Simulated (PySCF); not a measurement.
Gas-phase reaction: SnHCl3 + 3 SnF4 + 3 H2 ⇌ 4 SnHF3 + 3 HCl

Energies from PySCF (xtb for GFN2), thermal terms from the rigid-rotor harmonic-oscillator model, ideal gas at 1 bar. † marks an energy on the PBE0/def2-TZVP geometry and frequencies; other levels use their own. MP2 and CCSD(T) freeze the core. All species are closed-shell singlets. B3LYP is the form with VWN-RPA correlation. Sn: scalar-relativistic def2 core potential, no spin-orbit coupling. SnHCl3, SnHF3: computed as isolated molecules; such fragments, hydroxides, amides, oligomers or adducts are transient or little studied in the gas. MP2 isn't extrapolated to the basis-set limit; its ΔH°(298 K) is 119.5 kJ in def2-SVP and 127.2 kJ in def2-TZVPP. CCSD(T) isn't extrapolated to the basis-set limit; its ΔH°(298 K) is 91.1 kJ in def2-SVP and 102.0 kJ in def2-TZVPP. The harmonic model lacks anharmonicity and excited electronic states, which grow with temperature; levels with a mode under 35 cm⁻¹ are left out. Soft modes under 120 cm⁻¹ make the harmonic entropy rough for SnHCl3.

```json
[
 {"level": "B3LYP/def2-TZVP†", "ΔE electronic, kJ": "90", "ΔH°(298 K), kJ": "97", "ΔS°(298 K), J/K": "100", "ΔG°(1800 K), kJ": "-45"},
 {"level": "CCSD(T)/def2-SVP†", "ΔE electronic, kJ": "84", "ΔH°(298 K), kJ": "91", "ΔS°(298 K), J/K": "100", "ΔG°(1800 K), kJ": "-51"},
 {"level": "CCSD(T)/def2-TZVPP†", "ΔE electronic, kJ": "95", "ΔH°(298 K), kJ": "102", "ΔS°(298 K), J/K": "100", "ΔG°(1800 K), kJ": "-40"},
 {"level": "GFN2-xTB", "ΔE electronic, kJ": "-5", "ΔH°(298 K), kJ": "-4", "ΔS°(298 K), J/K": "66", "ΔG°(1800 K), kJ": "-94"},
 {"level": "MP2/def2-TZVPP†", "ΔE electronic, kJ": "120", "ΔH°(298 K), kJ": "127", "ΔS°(298 K), J/K": "100", "ΔG°(1800 K), kJ": "-15"},
 {"level": "PBE/def2-SVP", "ΔE electronic, kJ": "101", "ΔH°(298 K), kJ": "107", "ΔS°(298 K), J/K": "93", "ΔG°(1800 K), kJ": "-23"},
 {"level": "PBE0/def2-QZVP†", "ΔE electronic, kJ": "89", "ΔH°(298 K), kJ": "96", "ΔS°(298 K), J/K": "100", "ΔG°(1800 K), kJ": "-46"},
 {"level": "PBE0/def2-SVP†", "ΔE electronic, kJ": "73", "ΔH°(298 K), kJ": "81", "ΔS°(298 K), J/K": "100", "ΔG°(1800 K), kJ": "-61"},
 {"level": "PBE0/def2-TZVP", "ΔE electronic, kJ": "97", "ΔH°(298 K), kJ": "104", "ΔS°(298 K), J/K": "100", "ΔG°(1800 K), kJ": "-38"},
 {"level": "r2SCAN/def2-TZVP†", "ΔE electronic, kJ": "125", "ΔH°(298 K), kJ": "132", "ΔS°(298 K), J/K": "100", "ΔG°(1800 K), kJ": "-10"},
 {"level": "LDA/def2-TZVP†", "ΔE electronic, kJ": "71", "ΔH°(298 K), kJ": "78", "ΔS°(298 K), J/K": "100", "ΔG°(1800 K), kJ": "-64"}
]
```
ΔH° is lowest at GFN2-xTB and highest at r2SCAN/def2-TZVP†. No reference value is set beside these.
